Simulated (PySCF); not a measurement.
Delta-SCF ions had no search for a lower state. Excitations are Tamm–Dancoff values on a coarser integration grid. The basis has no diffuse functions, so Rydberg states are missing or too high.

Cartesian coordinates (Å):
```xyz
10

C     -1.4545    -0.5161     0.4348
O     -0.0876    -0.2277     0.6064
Si     0.8233     0.5933    -0.4796
O      2.4022     0.3515    -0.1360
H     -1.7294    -1.3095     1.1322
H     -1.6737    -0.8581    -0.5839
H     -2.0747     0.3612     0.6480
H      0.6234     2.0582    -0.3869
H      0.4550     0.1003    -1.8382
H      2.7159    -0.5532    -0.1019
```
Charge 0, multiplicity 1.

Q: What LUMO, S1 oscillator strength, vertical ionisation energy (Delta-SCF), S1–T1 gap (TDA), total energy, S1 excitation (TDA), HOMO–LUMO gap and dipole moment does PySCF 2.14.0 with PBE-D3(BJ)/def2-TZVP // PBE0-D4/def2-TZVP give?

A: 
```json
{
  "LUMO": "-0.31 eV",
  "S1 oscillator strength": "0.006",
  "vertical ionisation energy (Delta-SCF)": "9.89 eV",
  "S1–T1 gap (TDA)": "0.18 eV",
  "total_energy": "-481.4549 Ha",
  "S1 excitation (TDA)": "6.39 eV",
  "HOMO–LUMO gap": "6.33 eV",
  "dipole_moment": "1.77 D"
}
```
